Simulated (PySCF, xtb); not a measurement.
Protons, H atoms and electrons added to or taken from C=CC=O. Isolated molecules, 0 K electronic values unless said otherwise. One relaxed conformer stands for each flexible species; it need not be the lowest. Strings in code marks are SMILES.

Quantity: gas-phase deprotonation enthalpy at 298 K, in kJ/mol. Thermal and zero-point terms are GFN2-xTB rigid-rotor harmonic values (xtb).

Level: PBE-D3(BJ)/def2-TZVPD // B3LYP-D3(BJ)/def2-TZVPD (PySCF).

| species | E (Ha) | H(298 K) − E (Ha) |
|---|---|---|
| `C=CC=O` (C–C–C–O torsion 180°) | -191.76051 | 0.06464 |
| `[H]/[C-]=C/C=O` (not the most acidic site; C–C–C–O torsion 180°) | -191.13801 | 0.04944 |
| H+ | 0 | 0.00236 |

**Question.** Work out the gas-phase deprotonation enthalpy at 298 K.

**Answer.** H = E + (H − E) for each species, with 5/2 RT for the lone particle. The enthalpy of the separated products less that of the bound species is 0.60967 Ha, or 1600.7 kJ/mol.
